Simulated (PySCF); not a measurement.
Gas-phase reaction: 2 F₂ + CCl₃ + C₂F₅ ⇌ 3 CClF₃

Energies from PySCF, thermal terms from the rigid-rotor harmonic-oscillator model, ideal gas at 1 bar. † marks an energy on the PBE0/def2-TZVP geometry and frequencies; other levels use their own. Open shells (unrestricted): CCl₃ (multiplicity 2), C₂F₅ (multiplicity 2); the rest are closed-shell singlets. C₂F₅: computed as isolated molecules; such fragments, hydroxides, amides, oligomers or adducts are transient or little studied in the gas. The harmonic model lacks anharmonicity and excited electronic states, which grow with temperature; levels with a mode under 35 cm⁻¹ are left out. Internal rotation in C₂F₅ is treated as a harmonic vibration of one conformer, which makes the entropy rough.

| level | ΔE electronic, kJ | ΔH°(298 K), kJ | ΔS°(298 K), J/K | ΔG°(1400 K), kJ |
|---|---|---|---|---|
| M06-2X/def2-TZVP† | -1370 | -1356 | -190 | -1085 |
| PBE/def2-SVP | -1317 | -1303 | -191 | -1030 |
| PBE0/def2-QZVP† | -1314 | -1301 | -190 | -1030 |
| PBE0/def2-TZVP | -1315 | -1301 | -190 | -1030 |
| r2SCAN/def2-TZVP† | -1303 | -1290 | -190 | -1019 |
| LDA/def2-TZVP† | -1391 | -1377 | -190 | -1106 |
| ωB97X-V/def2-TZVP† | -1329 | -1315 | -190 | -1044 |
ΔH° is lowest at LDA/def2-TZVP† and highest at r2SCAN/def2-TZVP†. No reference value is set beside these.
